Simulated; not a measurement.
# NaTaS3 (built on the sites of a database entry of NaNbO3): phonons and vibrational spectra, part 2 of 2

How does NaTaS3 (built on the sites of a database entry of NaNbO3) vibrate, and is this structure a minimum?

DFT PBEsol, scalar-relativistic, plane waves, PAW.

So far. Step 4 (Relaxing to small forces for the phonons): The forces vanish by symmetry and the pressure is 0.008 GPa, within the tolerances set. The cell now holds 21.91 Å³/atom. Step 5 (Linear response at the zone centre): Before it was imposed, the acoustic sum rule was missed by 1.2e-4 eV/Å². Small misses are needed for a sound result but don't prove that mesh and cutoff are converged. The relaxed cell has a = 4.785 Å (conventional setting).

The structure was built from a prototype and need not be the compound's stable phase.

### 6. The dispersion (continued)

Interpolated from a 2×2×2 q mesh. Phonon branches along the path, in cm⁻¹:

| point | branch 1 | branch 2 | branch 3 | branch 4 | branch 12 | branch 13 | branch 14 | branch 15 |
| --- | --- | --- | --- | --- | --- | --- | --- | --- |
| Γ | -30 | -30 | -30 | 0 | 88 | 354 | 354 | 354 |
| halfway | -28 | -28 | -4 | -4 | 144 | 352 | 352 | 402 |
| X | -24 | -24 | -20 | -20 | 197 | 350 | 350 | 451 |
| halfway | -50 | -26 | -19 | -16 | 204 | 273 | 349 | 471 |
| M | -111 | -31 | -12 | 8 | 186 | 210 | 347 | 484 |
| halfway | -30 | -25 | -16 | 9 | 177 | 311 | 350 | 440 |
| Γ | -30 | -30 | -30 | 0 | 88 | 354 | 354 | 354 |
| halfway | -42 | -42 | -22 | 21 | 182 | 285 | 285 | 474 |
| R | -185 | -185 | -111 | -111 | 206 | 206 | 206 | 508 |
| halfway | -58 | -45 | -31 | -18 | 206 | 224 | 254 | 495 |
| X | -24 | -24 | -20 | -20 | 197 | 350 | 350 | 451 |
| jump to R | -185 | -185 | -111 | -111 | 206 | 206 | 206 | 508 |
| halfway | -111 | -56 | -46 | -46 | 198 | 198 | 208 | 505 |
| M | -111 | -31 | -12 | 8 | 186 | 210 | 347 | 484 |

Tetrahedra on a 14×14×14 mesh, mean over bins of 10 cm-1. Interpolated from a 2×2×2 q mesh. The phonon density of states by wavenumber; read off at these points:

| wavenumber (cm⁻¹) | phonon density of states (1/cm⁻¹/cell) |
| --- | --- |
| -185 | 1.0e-5 |
| -155 | 5.3e-4 |
| -115 | 0.0017 |
| -85 | 0.0119 |
| -55 | 0.0107 |
| -25 | 0.111 |
| 15 | 0.0389 |
| 45 | 0.0303 |
| 75 | 0.0483 |
| 85 | 0.0547 |
| 115 | 0.0457 |
| 145 | 0.0479 |
| 165 | 0.0563 |
| 175 | 0.0445 |
| 205 | 0.0521 |
| 245 | 0.00607 |
| 275 | 0.00751 |
| 305 | 0.0105 |
| 345 | 0.0399 |
| 375 | 0.00102 |
| 405 | 0.00223 |
| 435 | 0.00475 |
| 475 | 0.0142 |
| 505 | 0.0117 |

The partial phonon density of states has structure finer than the step of the table below, so its rows give means over 20 cm⁻¹, whole bins alone (the curve runs from -179 to 534 cm⁻¹). Peaks (cm⁻¹: height): Na -17.8: 0.0997, 13.6: 0.0321; S -62.7: 0.0224, 49.4: 0.0239, 98.8: 0.0396, 125.7: 0.0352, 143.6: 0.0347, 201.9: 0.0485, 345.4: 0.0296; Ta -17.8: 0.0158, 36.0: 0.0175, 94.3: 0.0238, 125.7: 0.0228, 166.0: 0.0273.

Phonopy on the run's constants, 11x11x11 mesh, Gaussian sigma 5.1 cm-1. Interpolated from a 2×2×2 q mesh. The partial phonon density of states by wavenumber; means over each step; values in 1/cm⁻¹/cell:

| wavenumber (cm⁻¹) | Na | S | Ta |
| --- | --- | --- | --- |
| -160 | 0 | 3.8e-4 | 0 |
| -140 | 0 | 8.3e-4 | 4.5e-6 |
| -120 | 5.0e-7 | 0.00245 | 2.4e-5 |
| -100 | 1.5e-5 | 0.0127 | 1.1e-4 |
| -80 | 6.1e-5 | 0.00992 | 2.0e-4 |
| -60 | 3.1e-4 | 0.0164 | 5.8e-4 |
| -40 | 0.00750 | 0.00400 | 0.00220 |
| -20 | 0.0774 | 0.00348 | 0.0135 |
| 0 | 0.0306 | 0.00164 | 0.00496 |
| 20 | 0.0200 | 0.00600 | 0.00507 |
| 40 | 0.00634 | 0.0174 | 0.0134 |
| 60 | 0.00363 | 0.0183 | 0.00592 |
| 80 | 0.00120 | 0.0300 | 0.0107 |
| 100 | 0.00103 | 0.0344 | 0.0172 |
| 120 | 5.7e-4 | 0.0299 | 0.0163 |
| 140 | 4.5e-4 | 0.0306 | 0.0138 |
| 160 | 4.3e-4 | 0.0271 | 0.0234 |
| 180 | 2.6e-4 | 0.0285 | 0.0139 |
| 200 | 7.3e-5 | 0.0404 | 0.00562 |
| 220 | 6.1e-6 | 0.00963 | 6.5e-4 |
| 240 | 5.0e-6 | 0.00474 | 2.3e-4 |
| 260 | 8.2e-6 | 0.00666 | 2.5e-4 |
| 280 | 0 | 0.00789 | 2.9e-4 |
| 300 | 5.7e-6 | 0.00962 | 2.7e-4 |
| 320 | 1.0e-6 | 0.0121 | 3.2e-4 |
| 340 | 0 | 0.0263 | 6.7e-4 |
| 360 | 0 | 0.00914 | 2.2e-4 |
| 380 | 0 | 0.00121 | 1.4e-5 |
| 400 | 0 | 0.00191 | 1.6e-5 |
| 420 | 0 | 0.00324 | 1.9e-5 |
| 440 | 0 | 0.00592 | 2.3e-5 |
| 460 | 0 | 0.0109 | 2.9e-5 |
| 480 | 0 | 0.0139 | 2.8e-5 |
| 500 | 0 | 0.0109 | 1.6e-5 |
| 520 | 0 | 0.00135 | 3.3e-7 |

Symmetry leaves 4 wavevectors to solve. The lowest mode among them, the acoustic zeros apart, lies at q = (-0.5, -0.5, -0.5) and is imaginary, 184.6i cm⁻¹, so the energy falls along it.

### 7. Another isotope

An isotope changes the mass and not the force constants, so no new electronic calculation is needed; the shifts show which modes move this element.

The same force constants with the mass of S changed from 32.060 to 33.968 u (phonopy, no LO-TO term). Both lists are sorted by frequency; levels can cross, so a row need not hold one and the same mode. Modes under 3 cm⁻¹ are left out. Isotope shifts, by row, the first 40 of 57 rows:

| q | rank | natural mass (cm⁻¹) | changed mass (cm⁻¹) |
| --- | --- | --- | --- |
| 0 0 0 | 1 | -30.09 | -30.08 |
| 0 0 0 | 2 | -30.09 | -30.08 |
| 0 0 0 | 3 | -30.09 | -30.08 |
| 0 0 0 | 7 | 41.16 | 40.36 |
| 0 0 0 | 8 | 41.16 | 40.36 |
| 0 0 0 | 9 | 41.16 | 40.36 |
| 0 0 0 | 10 | 87.47 | 84.98 |
| 0 0 0 | 11 | 87.47 | 84.98 |
| 0 0 0 | 12 | 87.47 | 84.98 |
| 0 0 0 | 13 | 353.5 | 343.7 |
| 0 0 0 | 14 | 353.5 | 343.7 |
| 0 0 0 | 15 | 353.5 | 343.7 |
| 0 0 -0.5 | 1 | -23.74 | -23.74 |
| 0 0 -0.5 | 2 | -23.74 | -23.74 |
| 0 0 -0.5 | 3 | -19.62 | -19.59 |
| 0 0 -0.5 | 4 | -19.62 | -19.59 |
| 0 0 -0.5 | 5 | 49.87 | 49.87 |
| 0 0 -0.5 | 6 | 73.79 | 71.75 |
| 0 0 -0.5 | 7 | 73.79 | 71.75 |
| 0 0 -0.5 | 8 | 117 | 113.7 |
| 0 0 -0.5 | 9 | 127.6 | 125.8 |
| 0 0 -0.5 | 10 | 143.1 | 139 |
| 0 0 -0.5 | 11 | 143.1 | 139 |
| 0 0 -0.5 | 12 | 196.9 | 194.1 |
| 0 0 -0.5 | 13 | 350 | 340.3 |
| 0 0 -0.5 | 14 | 350 | 340.3 |
| 0 0 -0.5 | 15 | 451 | 438.2 |
| 0 -0.5 -0.5 | 1 | -110.7 | -107.5 |
| 0 -0.5 -0.5 | 2 | -31.35 | -31.32 |
| 0 -0.5 -0.5 | 3 | -12.53 | -12.53 |
| 0 -0.5 -0.5 | 4 | 7.71 | 7.71 |
| 0 -0.5 -0.5 | 5 | 7.71 | 7.71 |
| 0 -0.5 -0.5 | 6 | 126.2 | 123.7 |
| 0 -0.5 -0.5 | 7 | 126.2 | 123.7 |
| 0 -0.5 -0.5 | 8 | 140.8 | 136.8 |
| 0 -0.5 -0.5 | 9 | 140.8 | 136.8 |
| 0 -0.5 -0.5 | 10 | 166.6 | 161.8 |
| 0 -0.5 -0.5 | 11 | 186.1 | 184.6 |
| 0 -0.5 -0.5 | 12 | 186.1 | 184.6 |
| 0 -0.5 -0.5 | 13 | 209.5 | 203.5 |

A mode of this element alone would shift by -2.85 %. The highest zone-centre frequency without the field goes from 353.5 to 343.7 cm⁻¹ (-2.8 %).

### 8. Outcome

```json
{
  "space group after relaxation (within 0.01 Å)": "Pm-3m",
  "volume per atom": "21.9 Å³",
  "electronic character": "no gap on this mesh",
  "highest optical mode at the zone centre (no LO-TO term)": "354 cm⁻¹",
  "lowest optical zone-centre mode": "-30.1 cm⁻¹",
  "lowest mode on the q mesh (acoustic modes at Γ apart)": "-185 cm⁻¹",
  "highest frequency on the path or at a solved wavevector": "508 cm⁻¹",
  "imaginary modes on the 2×2×2 q mesh": "yes"
}
```

**Reading.** Modes are clearly imaginary (beyond 10i cm⁻¹) at 4 of the 4 irreducible wavevectors, most at q = (-0.5, -0.5, -0.5) (184.6i cm⁻¹), so this structure is not a minimum of the energy. The optical modes at Γ span -30 to 354 cm⁻¹ (negative means imaginary). The highest mode in this list at Γ, 353.5 cm⁻¹, is mostly motion of S (98 % of the kinetic energy). With no gap, or one that is small against the smearing, the frequencies hang on the k mesh and the smearing, most of all near Kohn anomalies. Spin-orbit coupling is left out, which can matter for the heavy elements here. The starting cell was built on a prototype and not taken from a measurement, so the phase need not exist. These are harmonic frequencies at zero temperature: anharmonic shifts, linewidths and thermal expansion are left out.

Wall times in the study that this comes from, which may hold more runs than are used here (PBEsol, NaTaS3, cutoff 420 eV), all on 4 threads of Arm Neoverse V1, shared host:

| run | atoms | k-mesh | q-mesh | runs | wall time |
| --- | --- | --- | --- | --- | --- |
| SCF | 5 | 4×4×4 | – | 1 | 0.63 s |
| cell relaxation | 5 | 6×6×6 | – | 1 | 5.1 s |
| cell relaxation | 5 | 8×8×8 | – | 2 | 3.8 to 7.1 s each |
| DFPT phonons | 5 | 8×8×8 | – | 1 | 37 s |
| DFPT phonons | 5 | 8×8×8 | 2×2×2 | 1 | 2.8 min |
| SCF | 10 | 8×8×8 | – | 36 | 4.7 to 22 s each |
| cell relaxation | 10 | 8×8×8 | – | 6 | 53 s to 2.4 min each |

[Logs are printed without paths, hosts, clocks, repeated set-up lines and the standing remarks that a program may print on its own settings, such as how far it seeks lower states.]

[Hosts, paths, dates, database ids (printed as entryN), source tags and the programs' standing remarks are cut or masked in the printed files.]
